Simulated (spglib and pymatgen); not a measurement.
## Ba(Sb3Os)4: a form to analyse

```cif
data_Ba2Os8Sb24
_chemical_formula_sum 'Ba2 Sb24 Os8'
_space_group_name_H-M_alt 'Im-3'
_space_group_IT_number 204
_space_group_name_Hall '-I 2 2 3'
_cell_length_a 9.40517
_cell_length_b 9.40517
_cell_length_c 9.40517
_cell_angle_alpha 90.000
_cell_angle_beta 90.000
_cell_angle_gamma 90.000
loop_
_atom_site_label
_atom_site_type_symbol
_atom_site_symmetry_multiplicity
_atom_site_Wyckoff_symbol
_atom_site_fract_x
_atom_site_fract_y
_atom_site_fract_z
_atom_site_occupancy
Ba1 Ba 2 a 0.00000 0.00000 0.00000 1
Sb1 Sb 24 g 0.00000 0.34335 0.15903 1
Os1 Os 8 c 0.25000 0.25000 0.25000 1
```

Which lines does a powder of this crystal give with Mo Kα radiation (λ = 0.71073 Å)?

Simulated powder pattern, Mo Kα, λ = 0.71073 Å (kinematic, ideal powder, no thermal factors, no anomalous dispersion; the 30 strongest lines at most, above 1 %, up to 2θ = 45°):

```csv
2θ (°),d (Å),I/Imax (%),hkl
8.67,4.703,28,(200)
12.27,3.325,30,(220)
13.72,2.974,100,(301)+(310)
15.04,2.715,5.7,(222)
16.25,2.514,44,(312)+(321)
17.39,2.351,10.0,(400)
19.46,2.103,60,(402)+(420)
20.42,2.005,6.1,(332)
21.33,1.920,68,(422)
22.22,1.845,33,(431)+(501)
25.46,1.613,13,(530)+(433)
26.21,1.568,4.0,(600)+(442)
26.94,1.526,5.4,(523)+(611)
27.65,1.487,20,(620)+(602)
29.03,1.418,16,(622)
29.70,1.387,21,(613)+(631)
30.35,1.358,13,(444)
30.99,1.330,7.2,(543)+(534)
31.62,1.304,9.5,(604)+(640)
32.85,1.257,7.7,(642)+(624)
33.45,1.235,11,(730)+(703)
34.62,1.194,7.9,(723)+(615)
35.19,1.176,4.3,(800)
36.31,1.141,16,(644)+(820)
36.86,1.124,6.0,(653)+(635)
37.40,1.108,29,(660)+(822)
37.93,1.093,11,(743)+(831)
40.02,1.039,4.7,(901)+(833)
42.98,0.970,9.6,(736)+(763)
43.46,0.960,6.9,(844)
```

Coordinates from mp-1106056 of the Materials Project (computed, not measured). (spglib and pymatgen; tolerance 0.01 Å.)
